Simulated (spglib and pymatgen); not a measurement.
Space group Cmc2₁ (No. 36); a = 4.665 Å, b = 27.385 Å, c = 7.577 Å, α = β = γ = 90.00°

```
atom  site  symmetry       x       y       z
----  ----  --------  ------  ------  ------
Ce      4a       m..  0.0000  0.5256  0.2403
Ce      4a       m..  0.0000  0.1708  0.7739
Bi      4a       m..  0.0000  0.4042  0.1155
Bi      4a       m..  0.0000  0.7108  0.4901
Bi      4a       m..  0.0000  0.1211  0.2481
Bi      4a       m..  0.0000  0.7046  0.0617
Bi      4a       m..  0.0000  0.0468  0.9082
Rh      4a       m..  0.0000  0.2239  0.2798
Rh      4a       m..  0.0000  0.3966  0.4921
Rh      4a       m..  0.0000  0.0496  0.5253
```

**Question.** Describe the stacking of atomic layers parallel to (001) and the surface mesh of an ideal cut.

**Answer.** Surface mesh 4.665 Å × 13.890 Å, angle 99.7°, area 63.87 Å². The stacking repeats (up to a lateral shift) every 7.577 Å. Layers (atoms within 0.1 Å grouped), per mesh:

```csv
layer,height (Å),atoms,gap to next (Å)
1,0.00,Bi,0.63
2,0.63,Bi Rh,0.26
3,0.89,Rh,0.28
4,1.16,Bi,0.41
5,1.57,Bi,0.98
6,2.55,Ce Bi,0.25
7,2.79,Ce Rh,1.00
8,3.79,Bi,0.63
9,4.42,Bi Rh,0.26
10,4.68,Rh,0.28
11,4.95,Bi,0.41
12,5.36,Bi,0.98
13,6.33,Ce Bi,0.25
14,6.58,Ce Rh,1.00
```

Structure: Materials Project mp-606121, relaxed with DFT. (spglib and pymatgen; tolerance 0.01 Å.)
